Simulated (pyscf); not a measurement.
**HO–Si(OH)(OH)–Br (SMILES O[Si](O)(O)Br), singlet**

Gas-phase minimum from PySCF at ωB97X-D3(BJ)/def2-SVP, one conformer. 

SMILES: O[Si](O)(O)Br
```xyz
8

O      0.6167     0.8351    -0.1310
Si     0.1032    -0.4070     0.8079
O     -0.3218     0.1512     2.2897
O     -1.1763    -1.1504     0.1019
Br     1.7603    -1.8775     1.0346
H      0.9737     0.6210    -0.9991
H      0.3695     0.5396     2.8355
H     -1.5143    -1.9493     0.5193
```
Charge 0, spin multiplicity 1.

Bonds (Å): O1–Si2 1.639, O1–H6 0.963, Si2–O3 1.640, Si2–O4 1.639, Si2–Br5 2.227, O3–H7 0.963, O4–H8 0.963. Bond angles (°): Si2–O1–H6 117.7, O1–Si2–O3 109.9, O1–Si2–O4 110.0, O1–Si2–Br5 109.0, O3–Si2–O4 109.9, O3–Si2–Br5 109.0, O4–Si2–Br5 109.0, Si2–O3–H7 117.6, Si2–O4–H8 117.6.

Properties at ωB97X-D3(BJ)/def2-SVP:

| Item | Value |
|---|---|
| Harmonic wavenumbers, unscaled | 102, 104, 249, 249, 252, 299, 332, 332, 482, 794, 794, 808, 834, 1014, 1014, 3939, 3939, 3942 cm⁻¹ |
| Zero-point energy | 27.8 kcal/mol |
| Rotational symmetry number | 3 |
| Entropy of this conformer at 298 K and 1 atm, rigid rotor and harmonic oscillator, modes under 100 cm⁻¹ raised to 100 | 353.5 J/(mol K) |
| Dipole moment | 0.55 D |

Single-point totals, which compare only within one level:

| level | total energy (hartree) |
|---|---|
| ωB97X-D3(BJ)/def2-TZVP | -3091.42873 |
| PBE/def2-TZVP | -3090.67981 |
| r²SCAN/def2-TZVP | -3091.31101 |
| B3LYP-D3(BJ)/def2-TZVP | -3091.51405 |
| PBE0-D3(BJ)/def2-TZVP | -3090.80285 |
| M06-2X/def2-TZVP | -3091.39776 |
| ωB97M-D3(BJ)/def2-TZVP | -3091.55535 |

Soft torsions are taken as harmonic, which can shift the entropy by several J/(mol K). Elements up to Kr have no core potential and no relativistic terms here.
